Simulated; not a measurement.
A self-consistent single point of CuI (R3m, 2 atoms in the cell) with the unnamed code.

Method of the run: PBEsol, default PAW files made with PBE (plane waves; the unnamed code).

The change in words: lattice scaled by 0.98; kpoints.mp_grid.grid: 7 7 7 → 18 18 18. Reference geometry:
```
CELL_PARAMETERS angstrom
      0.00000     3.04013     3.04013
      3.04013     0.00000     3.04013
      3.04013     3.04013     0.00000
ATOMIC_POSITIONS crystal
  Cu 0.00475 0.00475 0.00475
  I  0.25000 0.25000 0.25000
```

Reference input (self-consistent single point, DFT, PBEsol, plane waves, default PAW files made with PBE): basis.ecutwfc = 420 eV; kpoints.mp_grid.grid = 7 7 7; hamiltonian.xc = pbesol; hamiltonian.pseudopotentials = {kind: paw} (the program's default PAW files); scf.occupations.method = fermi_dirac; scf.occupations.width = 0.05 eV. This run's input differs from it in these lines:

Input for the unnamed code:
```diff
@@ -2,5 +2,5 @@
   lattice:
-    - [0.00000000, 3.04012500, 3.04012500]
-    - [3.04012500, 0.00000000, 3.04012500]
-    - [3.04012500, 3.04012500, 0.00000000]
+    - [0.00000000, 2.97932300, 2.97932300]
+    - [2.97932300, 0.00000000, 2.97932300]
+    - [2.97932300, 2.97932300, 0.00000000]
   atoms:
@@ -11,3 +11,3 @@
 kpoints:
-  mp_grid: { grid: [7, 7, 7] }
+  mp_grid: { grid: [18, 18, 18] }
 hamiltonian:
```

Output, abridged:

```
SCF iter   1: F=—  HF=-14021.290997 eV  |F-HF|=—  |Δ(HF+E_count)|=         —  Δρ=8.61e-3  dr2=2.29e-2  ethr=1.77e-3  ⟨swp⟩=6.1  Hψ=63019  notcnv=0
all-band conjugate gradients solve this SCF's bands
preconditioner: auto → none
SCF iter   2: F=—  HF=-14021.295604 eV  |F-HF|=—  |Δ(HF+E_count)|=   4.61e-3  Δρ=1.12e-2  dr2=4.27e-2  ethr=6.36e-5  ⟨swp⟩=2.2  Hψ=30344  notcnv=0
SCF iter   3: F=—  HF=-14021.285022 eV  |F-HF|=—  |Δ(HF+E_count)|=   1.06e-2  Δρ=1.78e-3  dr2=9.15e-4  ethr=6.36e-5  ⟨swp⟩=2.2  Hψ=24530  notcnv=0
SCF iter   4: F=—  HF=-14021.284957 eV  |F-HF|=—  |Δ(HF+E_count)|=   6.54e-5  Δρ=3.82e-4  dr2=3.91e-5  ethr=2.54e-6  ⟨swp⟩=2.0  Hψ=19932  notcnv=0
SCF iter   5: F=—  HF=-14021.284974 eV  |F-HF|=—  |Δ(HF+E_count)|=   1.72e-5  Δρ=3.61e-5  dr2=4.46e-7  ethr=1.09e-7  ⟨swp⟩=2.0  Hψ=17043  notcnv=0
SCF iter   6: F=-14021.284974 eV  HF=-14021.284974 eV  |F-HF|=1.15e-8  |Δ(HF+E_count)|=   2.22e-7  Δρ=7.54e-6  dr2=3.37e-8  ethr=2.78e-10  ⟨swp⟩=7.1  Hψ=63218  notcnv=0
SCF 1 converged in 6 iterations: F = -14021.284974 eV  dr2 = 3.37e-8
Free energy (F): -14021.284974 eV
Internal energy: -14021.284974 eV  (E = F + TS)
E sigma→0 (E₀):  -14021.284974 eV
Entropy (-TS):   -0.000000 eV (-0.000 meV/atom)
Fermi energy:    9.435915 eV
--- Forces (eV/Å), atoms counted from 1 ---
  atom   1  Cu    -0.09962582    -0.09962582    -0.09962582
  atom   2  I      0.09960944     0.09960944     0.09960944
--- Stress (GPa, compression-positive) ---
       -0.411077       0.400704       0.400704
        0.400704      -0.411077       0.400704
        0.400704       0.400704      -0.411077
  P = ⅓ Tr σ = -0.4111 GPa (-4.111 kbar)
  The stress holds the Pulay correction. Without it, at fixed plane waves, as pw.x and ABINIT print it: P = -0.4584 GPa
```

The run converged in 6 iterations. Against the reference run the free energy goes down by 18.1 meV/atom, the pressure goes from -2.83 to -0.41 GPa, the largest force goes from 0.123 to 0.173 eV/Å and the gap on the mesh goes from 0.976 to 1.136 eV.

The starting cell has typed, rounded lattice constants, without a prior relaxation at this level. Its lattice was rescaled by up to half a per cent. One atom was moved a little off its site on purpose. For this run, on top of that: lattice scaled by 0.98. Spin-orbit coupling is off. The unnamed code's pressure includes its estimate of the finite-basis (Pulay) stress.

Cost on one core of a shared machine: roughly 80 s.
